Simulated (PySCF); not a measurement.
Gas-phase reaction: SnI₄ + SnH₄ → 2 SnI₂ + 2 H₂

Method: PySCF energies (xtb for GFN2) plus ideal-gas RRHO corrections (1 bar). † marks an energy on the PBE0/def2-TZVP geometry and frequencies; other levels use their own. MP2 freezes the core. All species are closed-shell singlets. I, Sn: scalar-relativistic def2 core potential, no spin-orbit coupling. MP2 isn't extrapolated to the basis-set limit; its ΔH°(298 K) is -18.1 kJ in def2-SVP and -46.5 kJ in def2-TZVPP. The harmonic model lacks anharmonicity and excited electronic states, which grow with temperature; levels with a mode under 35 cm⁻¹ are left out. Soft modes under 120 cm⁻¹ make the harmonic entropy rough for SnI₄, SnI₂.

```
level               ΔE electronic, kJ  ΔH°(298 K), kJ  ΔS°(298 K), J/K  ΔG°(1600 K), kJ
------------------  -----------------  --------------  ---------------  ---------------
GFN2-xTB                         -284            -296              267             -718
HF/def2-TZVP†                     -37             -44              274             -478
M06-2X/def2-TZVP†                 -61             -68              274             -503
MP2/def2-SVP†                     -11             -18              274             -453
PBE/def2-SVP                      -79             -85              273             -515
PBE0/def2-QZVP†                   -47             -54              274             -489
PBE0/def2-SVP†                    -43             -50              274             -485
PBE0/def2-TZVP                    -49             -56              274             -491
ωB97M-V/def2-TZVP†                -27             -34              274             -469
```
ΔH° is lowest at GFN2-xTB and highest at MP2/def2-SVP†. No reference value is set beside these.
